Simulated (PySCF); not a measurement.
Zn(Br)(GeH3) (BrGeH₃Zn), SMILES [GeH3][Zn][Br]. Geometry: PBE-D3(BJ)/def2-SVP.

**Question.** Give the equilibrium geometry at PBE-D3(BJ)/def2-SVP (PySCF confirms it by a frequency run) as a Z-matrix, and its point group. (The exact figures need the calculation; the answer reports its results.)

**Answer.** point group C3v.
```
Ge
H 1 1.5529
H 1 1.5529 2 107.59
H 1 1.5529 2 107.59 3 115.67
Zn 1 2.3784 2 111.29 3 -122.16
Br 5 2.2648 2 153.81 1 180.00
```
Charge 0, spin multiplicity 1.
